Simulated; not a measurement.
Unnamed-code run on Tl (P-3m1, 2 atoms in the cell): self-consistent single point.

Computed with PBE (plane waves, PAW; the unnamed code).

```
Tl
1.0
    1.72481    -2.98746     0.00000
    1.72481     2.98746     0.00000
    0.00000     0.00000     5.50344
Tl
2
Direct
  0.33333   0.66667   0.25909
  0.66667   0.33333   0.75000
```

Reference input (self-consistent single point, DFT, PBE, plane waves, default PAW files): basis.ecutwfc = 420 eV; kpoints.mp_grid.grid = 11 11 6; hamiltonian.xc = pbe; hamiltonian.pseudopotentials = {kind: paw} (the program's default PAW files); scf.occupations.method = gaussian; scf.occupations.width = 0.1 eV. This run's input differs from it in these lines:

Input for the unnamed code:
```diff
@@ -11,3 +11,3 @@
 kpoints:
-  mp_grid: { grid: [11, 11, 6] }
+  mp_grid: { grid: [18, 18, 10] }
 hamiltonian:
@@ -16,3 +16,3 @@
 scf:
-  occupations: { method: gaussian, width: 0.1 }
+  occupations: { method: fermi_dirac, width: 0.1 }
 output:
```

Log, with long lists cut:

```
SCF iter   1: F=—  HF=-22888.255826 eV  |F-HF|=—  |Δ(HF+E_count)|=         —  Δρ=6.41e-4  dr2=2.77e-4  ethr=1.77e-3  ⟨swp⟩=5.8  Hψ=27646  notcnv=0
all-band conjugate gradients solve this SCF's bands
preconditioner: auto → Kerker (q_TF=auto, 2.396 Å⁻¹)
SCF iter   2: F=—  HF=-22888.254126 eV  |F-HF|=—  |Δ(HF+E_count)|=   1.70e-3  Δρ=4.20e-4  dr2=1.29e-4  ethr=1.06e-6  ⟨swp⟩=2.0  Hψ=11486  notcnv=0
SCF iter   3: F=—  HF=-22888.254155 eV  |F-HF|=—  |Δ(HF+E_count)|=   2.89e-5  Δρ=1.43e-4  dr2=1.67e-5  ethr=4.97e-7  ⟨swp⟩=2.1  Hψ=6321  notcnv=0
SCF iter   4: F=—  HF=-22888.254151 eV  |F-HF|=—  |Δ(HF+E_count)|=   4.20e-6  Δρ=5.57e-5  dr2=1.25e-6  ethr=6.44e-8  ⟨swp⟩=3.0  Hψ=9962  notcnv=0
iter 5 did not close the SCF: its close was put off for the readings that it lacked (scf_convergence_deferred on its scf_iter line)
SCF iter   5: F=-22888.254152 eV  HF=-22888.254152 eV  |F-HF|=2.77e-8  |Δ(HF+E_count)|=   8.96e-7  Δρ=1.17e-5  dr2=7.63e-8  ethr=4.82e-9  ⟨swp⟩=2.0  Hψ=9911  notcnv=0
SCF iter   6: F=-22888.254152 eV  HF=-22888.254152 eV  |F-HF|=5.27e-9  |Δ(HF+E_count)|=  1.46e-11  Δρ=4.09e-6  dr2=9.65e-9  ethr=2.94e-10  ⟨swp⟩=2.2  Hψ=21491  notcnv=0
SCF 1 converged in 6 iterations: F = -22888.254152 eV  dr2 = 9.65e-9
Free energy (F): -22888.254152 eV
Internal energy: -22888.225902 eV  (E = F + TS)
E sigma→0 (E₀):  -22888.240027 eV
Entropy (-TS):   -0.028250 eV (-14.125 meV/atom)
Fermi energy:    10.565676 eV
--- Forces (eV/Å), atoms counted from 1 ---
  atom   1  Tl     0.00000000    -0.00000000    -0.16564473
  atom   2  Tl     0.00000000     0.00000000     0.16564473
--- Stress (GPa, compression-positive) ---
        3.624967      -0.000000      -0.000000
        0.000000       3.624967       0.000000
        0.000000       0.000000       3.619245
  P = ⅓ Tr σ = 3.6231 GPa (36.231 kbar)
  The stress holds the Pulay correction. Without it, at fixed plane waves, as pw.x and ABINIT print it: P = 3.5762 GPa
```

The run converged in 6 iterations. Against the reference run the free energy falls by 3.3 meV/atom, the pressure moves little (3.57 to 3.62 GPa) and the largest force goes from 0.145 to 0.166 eV/Å.

The starting cell has typed, rounded lattice constants, without a prior relaxation at this level. Its lattice was rescaled by up to half a per cent. One atom was moved a little off its site on purpose. With a pressure of about 4 GPa the cell is away from its equilibrium volume at this level. The unnamed code's pressure includes its estimate of the finite-basis (Pulay) stress.
